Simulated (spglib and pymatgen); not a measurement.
Space group P4₂ (No. 77); a = b = 6.806 Å, c = 4.361 Å, α = β = γ = 90.00°

| atom | site | symmetry | x | y | z |
|---|---|---|---|---|---|
| Ca | 2c | 2.. | 0.5000 | 0.0000 | 0.0172 |
| B | 4d | 1 | 0.2135 | 0.3117 | 0.0233 |
| H | 4d | 1 | 0.1664 | 0.4855 | 0.0241 |
| H | 4d | 1 | 0.3917 | 0.3185 | 0.0564 |
| H | 4d | 1 | 0.1342 | 0.2200 | 0.2313 |
| H | 4d | 1 | 0.1692 | 0.2330 | 0.7803 |

The cell is strained by +2 % along [010]; perpendicular directions and fractional coordinates are kept.

Question: What space group results, and how do the sites split?

Answer: Monoclinic, point group 2 (order 2, from 4), Pearson symbol mP22. Sites in one of the equivalent settings:

Space group P2 (No. 3); a = 6.8060 Å, b = 4.3613 Å, c = 6.9421 Å, α = β = γ = 90.00°

```
atom  site  symmetry       x       y       z
----  ----  --------  ------  ------  ------
Ca      1c         2  0.5000  0.9828  0.0000
Ca      1b         2  0.0000  0.4828  0.5000
B       2e         1  0.2135  0.9767  0.3117
B       2e         1  0.6883  0.4767  0.2135
H       2e         1  0.1664  0.9759  0.4855
H       2e         1  0.5145  0.4759  0.1664
H       2e         1  0.3917  0.9436  0.3184
H       2e         1  0.3185  0.4436  0.6083
H       2e         1  0.1342  0.7687  0.2200
H       2e         1  0.7800  0.2687  0.1342
H       2e         1  0.7670  0.7197  0.1692
H       2e         1  0.1692  0.2197  0.2330
```

The structure is the DFT-relaxed one (GGA, GGA+U or r2SCAN) of Materials Project entry mp-984766. By spglib and pymatgen, symprec 0.01 Å.
